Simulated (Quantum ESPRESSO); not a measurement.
```
CELL_PARAMETERS angstrom
      5.80026     0.00000     0.00000
     -2.90013     5.02317     0.00000
      0.00000     0.00000     7.33539
ATOMIC_POSITIONS crystal
  Sc 0.00000 0.00000 0.00000
  Tl 0.00000 0.00000 0.50000
  Mo 0.66667 0.33333 0.24916
  Mo 0.33333 0.66667 0.75084
  O  0.83417 0.16583 0.17134
  O  0.16583 0.83417 0.82866
  O  0.83417 0.66834 0.17134
  O  0.16583 0.33166 0.82866
  O  0.33166 0.16583 0.17134
  O  0.66834 0.83417 0.82866
  O  0.33333 0.66667 0.51703
  O  0.66667 0.33333 0.48297
```
The geometry is a computed Materials Project entry, not a measured one. It is ScTl(MoO4)2 in P-3m1; whether this form has been observed was not checked. Stability against distortions was not tested. Forces on the atoms reach 0.76 eV/Å at this level. The run has no spin polarisation.

A lattice sum over point charges, one formal value an element (Sc +3, Tl +1, Mo +6, O -2), with no Sternheimer factor, costs far less than a self-consistent run. Taken along the main axis of each site's self-consistent tensor, it gives:

```tsv
site	V along that axis, point charges (a.u.)
Sc (atom 1)	-0.024
Tl (atom 2)	-0.023
Mo (atoms 3, 4)	-0.008
O1 (atoms 5, 6, 7, 8, 9, 10)	0.337
```

Problem. How do the values of PBE PAW (JTH datasets; density from pw.x of a modified build of Quantum ESPRESSO, gradients reconstructed from it by a script) compare?

Solution. 
```tsv
site	Vzz, PAW (a.u.)	PAW over point charges
Sc	-0.113	4.7
Tl	-1.057	47
Mo	0.194	-24
O1	0.242	0.7
```
Along that axis the sign differs on Mo.  Cores are frozen. Against all-electron runs on small test molecules, this scheme's |Vzz| missed by −11 % on Sc, +6 % on Mo, −2 to +6 % on O. Tl had no test against all-electron runs. Spin–orbit coupling is left out, a limit on Tl.
